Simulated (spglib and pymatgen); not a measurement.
Simulated powder pattern, Fe Kα, λ = 1.93735 Å (kinematic, ideal powder, no thermal factors, no anomalous dispersion; the 14 strongest lines at most, above 1 %, up to 2θ = 90°):

```tsv
2θ (°)	I/Imax (%)
23.01	18
31.55	10
37.58	68
38.10	100
44.29	18
50.27	9.0
54.58	35
59.27	9.1
59.82	11
68.50	26
68.84	19
73.16	9.7
81.49	18
85.12	7.9
```

**Question.** Pick the candidate that matches the pattern.
A) Ba3SmIr2O9, P6₃/mmc (No. 194), a = b = 5.9954 Å, c = 14.8692 Å, α = β = 90.00°, γ = 120.00°
B) Ba3NdIr2O9, C2/c (No. 15), a = 6.0041 Å, b = 10.3685 Å, c = 15.0515 Å, α = γ = 90.00°, β = 91.60°
C) BaNdInO4, P2₁/c (No. 14), a = 9.2368 Å, b = 6.1282 Å, c = 8.3685 Å, α = γ = 90.00°, β = 103.40°
D) Ba2InIrO6, P-3m1 (No. 164), a = b = 5.9363 Å, c = 14.8331 Å, α = β = 90.00°, γ = 120.00°

**Answer.** D, Ba2InIrO6, P-3m1 (No. 164), a = b = 5.9363 Å, c = 14.8331 Å, α = β = 90.00°, γ = 120.00°

Other candidates: BaNdInO4, DFT-relaxed, Materials Project mp-1192583; Ba3SmIr2O9, DFT-relaxed, Materials Project mp-1205402; Ba3NdIr2O9, DFT-relaxed, Materials Project mp-1214535.

Coordinates from mp-638553 of the Materials Project (computed, not measured). (spglib and pymatgen; tolerance 0.01 Å.)
